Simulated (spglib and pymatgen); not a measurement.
Space group Imma (No. 74); a = 4.2352 Å, b = 6.7859 Å, c = 7.2627 Å, α = β = γ = 90.00°

```tsv
atom	site	symmetry	x	y	z
Yb	4e	mm2	0.0000	0.2500	0.5431
Cu	8h	m..	0.0000	0.0553	0.1628
```

The cell is strained by -2 % along [100]; perpendicular directions and fractional coordinates are kept.

Task: Which space group has the crystal after this change?

Result: Orthorhombic, point group mmm (order 8, from 8), Pearson symbol oI12. (No energy is implied.) Sites in one of the equivalent settings:

Space group Imma (No. 74); a = 4.151 Å, b = 6.786 Å, c = 7.263 Å, α = β = γ = 90.00°

```
atom  site  symmetry       x       y       z
----  ----  --------  ------  ------  ------
Yb      4e       mm2  0.0000  0.2500  0.5431
Cu      8h       m..  0.0000  0.0553  0.1628
```

Coordinates from mp-567538 of the Materials Project (computed, not measured). Worked out with spglib and pymatgen to 0.01 Å.
